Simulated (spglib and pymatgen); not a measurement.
## Li₄TeO₅ in P-1

Space group P-1 (No. 2); a = 5.085 Å, b = 5.142 Å, c = 7.725 Å, α = 107.72°, β = 102.03°, γ = 101.67°

```
atom  site  symmetry       x       y       z
----  ----  --------  ------  ------  ------
Li      2i         1  0.5735  0.1954  0.6804
Li      1b        -1  0.0000  0.0000  0.5000
Li      1d        -1  0.5000  0.0000  0.0000
Li      2i         1  0.7703  0.6055  0.1121
Li      2i         1  0.7038  0.3855  0.3962
Te      2i         1  0.1090  0.2110  0.2122
O       2i         1  0.4251  0.3900  0.1530
O       2i         1  0.0512  0.5632  0.3311
O       2i         1  0.1322  0.8306  0.0440
O       2i         1  0.7804  0.0099  0.2493
O       2i         1  0.3369  0.1832  0.4282
```

**Question.** Decompose the zone-centre vibrations into irreducible representations and say which are IR or Raman active.

**Answer.** Point group -1, 20 atoms in the primitive cell, 60 modes. Γ = 27Ag + 33Au. Acoustic: 3Au. IR active: 30Au. Raman active: 27Ag. Silent: none. (Labels as in phonopy's character tables, standard setting.)

**Question.** Can this crystal be polar, piezoelectric or chiral, and how many independent tensor components has it?

**Answer.** 
| Item | Result |
|---|---|
| Point group | -1 |
| Centre of inversion | yes |
| Chiral (Sohncke) group | no |
| Spontaneous polarisation | forbidden |
| Dielectric tensor | 6 independent; non-zero ε11, ε22, ε33, ε23, ε13, ε12 |
| Piezoelectric tensor | all zero |
| Elastic tensor | 21 independent; non-zero C11, C12, C13, C14, C15, C16, C22, C23, C24, C25, C26, C33, C34, C35, C36, C44, C45, C46, C55, C56, C66 |

(Cartesian frame: a along x, b in the xy plane; Voigt indices.)

Structure: Materials Project mp-4804, relaxed with DFT. By spglib and pymatgen, symprec 0.01 Å.
